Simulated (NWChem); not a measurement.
C3H5FO; SMILES FC1COC1

```xyz
10

F      0.2554    -1.7167     0.0000
C     -0.4518    -0.5516     0.0000
C     -0.0103     0.4910     1.0252
O      0.2191     1.4542     0.0000
C     -0.0103     0.4910    -1.0252
H     -1.5260    -0.7954     0.0000
H     -0.7590     0.8258     1.7629
H      0.9136     0.1890     1.5518
H      0.9136     0.1890    -1.5518
H     -0.7590     0.8258    -1.7629
```
Atoms are numbered in this order, from 1.

Results from NWChem. Pople sets run with spherical d functions. Coordinates come from a PBE0/def2-SVP optimisation. Ions are spin-unrestricted doublets at the neutral geometry; other ion states weren't tried.

For level CAM-B3LYP/6-31+G*:

| Item | Value |
|---|---|
| −ε(HOMO) (eV) | 9.09 |

What are these values for level B3LYP/6-31+G*?

−ε(HOMO) (eV): 7.39
